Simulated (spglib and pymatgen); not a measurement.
## B₄C: one structure

Space group R-3m, hexagonal axes (No. 166); a = 5.634 Å, b = 5.634 Å, c = 12.077 Å, α = 90.00°, β = 90.00°, γ = 120.00°

```
atom  site  symmetry       x       y       z
----  ----  --------  ------  ------  ------
B      18h        .m  0.1674  0.3348  0.0262
B      18h        .m  0.2160  0.1080  0.1139
C       6c        3m  0.0000  0.0000  0.3901
C       3b       -3m  0.0000  0.0000  0.5000
```

Task: List the spots of the zero-order Laue zone for the beam along [111].

Result: one of each Friedel pair, out to 0.91 1/Å (kinematic intensities, thin crystal, no double diffraction; above 0.5 % of the strongest):

| hkl | g (1/Å) | d (Å) | I (%) |
|---|---|---|---|
| 0 1 -1 | 0.221 | 4.524 | 70 |
| 3 -2 -1 | 0.549 | 1.823 | 35 |
| 3 -1 -2 | 0.567 | 1.764 | 0.5 |
| 3 -3 0 | 0.615 | 1.626 | 13 |
| 3 0 -3 | 0.663 | 1.508 | 93 |
| 0 3 -3 | 0.663 | 1.508 | 79 |
| 3 -4 1 | 0.744 | 1.345 | 100 |
| 3 1 -4 | 0.810 | 1.235 | 1.9 |
| 0 4 -4 | 0.884 | 1.131 | 13 |
| 3 -5 2 | 0.909 | 1.101 | 11 |

Structure: Materials Project mp-696746, relaxed with DFT. Worked out with spglib and pymatgen to 0.01 Å.
